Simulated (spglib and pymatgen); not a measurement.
## KNaNdNbO5 in P4/nmm

Space group P4/nmm, origin choice 1 (No. 129); a = b = 5.7425 Å, c = 8.2674 Å, α = β = γ = 90.00°

```
atom  site  symmetry       x       y       z
----  ----  --------  ------  ------  ------
K       2a      -4m2  0.0000  0.0000  0.0000
Na      2c       4mm  0.0000  0.5000  0.2422
Nd      2b      -4m2  0.5000  0.5000  0.5000
Nb      2c       4mm  0.5000  0.0000  0.2557
O       8j       ..m  0.2681  0.2319  0.3282
O       2c       4mm  0.5000  0.0000  0.0307
```

Q: Expand the sites to the full conventional cell.

A: 18 atoms, in fractional coordinates:

| atom | x | y | z |
|---|---|---|---|
| K | 0.0000 | 0.0000 | 0.0000 |
| K | 0.5000 | 0.5000 | 0.0000 |
| Na | 0.0000 | 0.5000 | 0.2422 |
| Na | 0.5000 | 0.0000 | 0.7578 |
| Nd | 0.0000 | 0.0000 | 0.5000 |
| Nd | 0.5000 | 0.5000 | 0.5000 |
| Nb | 0.0000 | 0.5000 | 0.7443 |
| Nb | 0.5000 | 0.0000 | 0.2557 |
| O | 0.2319 | 0.2681 | 0.6718 |
| O | 0.2319 | 0.7319 | 0.6718 |
| O | 0.2681 | 0.2319 | 0.3282 |
| O | 0.2681 | 0.7681 | 0.3282 |
| O | 0.7319 | 0.2319 | 0.3282 |
| O | 0.7319 | 0.7681 | 0.3282 |
| O | 0.7681 | 0.2681 | 0.6718 |
| O | 0.7681 | 0.7319 | 0.6718 |
| O | 0.0000 | 0.5000 | 0.9693 |
| O | 0.5000 | 0.0000 | 0.0307 |

Coordinates from mp-558212 of the Materials Project (computed, not measured). Analysis: spglib and pymatgen, 0.01 Å.
